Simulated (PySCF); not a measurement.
Gas-phase reaction: 3 InH + 2 C2H2 (acetylene) + 5 CH4 → 3 In(CH3)3

Method: PySCF energies plus ideal-gas RRHO corrections (1 bar). † marks an energy on the PBE0/def2-TZVP geometry and frequencies; other levels use their own. MP2 and CCSD(T) freeze the core. All species are closed-shell singlets. B3LYP is the form with VWN-RPA correlation. In: scalar-relativistic def2 core potential, no spin-orbit coupling. InH: computed as isolated molecules; such fragments, hydroxides, amides, oligomers or adducts are transient or little studied in the gas. MP2 isn't extrapolated to the basis-set limit. CCSD(T) isn't extrapolated to the basis-set limit.

```csv
level,"ΔH°(298 K), kJ"
B3LYP/def2-TZVP†,___
BLYP/def2-TZVP†,-260
CCSD(T)/def2-SVP†,___
HF/def2-TZVP†,-265
MP2/def2-SVP†,___
MP2/def2-TZVPP†,-541
PBE/def2-SVP,-459
r2SCAN/def2-TZVP†,-520
LDA/def2-TZVP†,-698
ωB97M-V/def2-TZVP†,-498
ωB97X-V/def2-TZVP†,___
```

Task: Some entries are withheld; supply them.

Result: 
- B3LYP/def2-TZVP†, ΔH°(298 K), kJ: -333
- CCSD(T)/def2-SVP†, ΔH°(298 K), kJ: -391
- MP2/def2-SVP†, ΔH°(298 K), kJ: -472
- ωB97X-V/def2-TZVP†, ΔH°(298 K), kJ: -541
